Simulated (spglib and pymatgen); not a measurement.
Space group P4/nmm, origin choice 1 (No. 129); a = 4.0026 Å, b = 4.0026 Å, c = 7.6059 Å, α = 90.00°, β = 90.00°, γ = 90.00°

| atom | site | symmetry | x | y | z |
|---|---|---|---|---|---|
| Ho | 2c | 4mm | 0.0000 | 0.5000 | 0.3481 |
| Ti | 2a | -4m2 | 0.0000 | 0.0000 | 0.0000 |
| Si | 2c | 4mm | 0.5000 | 0.0000 | 0.2392 |

The cell is strained by -3 % along [010]; perpendicular directions and fractional coordinates are kept.

Question: What space group results, and how do the sites split?

Answer: Orthorhombic, point group mmm (order 8, from 16), Pearson symbol oP6. Geometry alone; nothing is said of energy. Sites in one of the equivalent settings:

Space group Pmmn, origin choice 1 (No. 59); a = 3.883 Å, b = 4.003 Å, c = 7.606 Å, α = 90.00°, β = 90.00°, γ = 90.00°

| atom | site | symmetry | x | y | z |
|---|---|---|---|---|---|
| Ho | 2b | mm2 | 0.0000 | 0.5000 | 0.3481 |
| Ti | 2a | mm2 | 0.0000 | 0.0000 | 0.0000 |
| Si | 2b | mm2 | 0.5000 | 0.0000 | 0.2392 |

Coordinates from mp-22274 of the Materials Project (computed, not measured). (spglib and pymatgen; tolerance 0.01 Å.)
